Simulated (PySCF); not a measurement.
Gas-phase reaction: GaHCl2 + H2 = GaH2Cl + HCl

Method: PySCF energies (xtb for GFN2) plus ideal-gas RRHO corrections (1 bar). † marks an energy on the PBE0/def2-TZVP geometry and frequencies; other levels use their own. All species are closed-shell singlets. B3LYP is the form with VWN-RPA correlation. Ga: all electrons, no relativistic terms. GaHCl2, GaH2Cl: computed as isolated molecules; such fragments, hydroxides, amides, oligomers or adducts are transient or little studied in the gas.

PBE/def2-SVP gives ΔH°(298 K) = 104 kJ.

Q: What do B3LYP/def2-TZVP†, GFN2-xTB, M06-2X/def2-TZVP† give?

A: B3LYP/def2-TZVP†: 100 kJ; GFN2-xTB: 131 kJ; M06-2X/def2-TZVP†: 122 kJ. For scale, ΔH°(298 K) is 104 kJ at this level, 104 kJ at ωB97M-V/def2-TZVP†, and runs from 97 to 131 kJ over the 20 levels computed († marks an energy on the PBE0/def2-TZVP geometry).
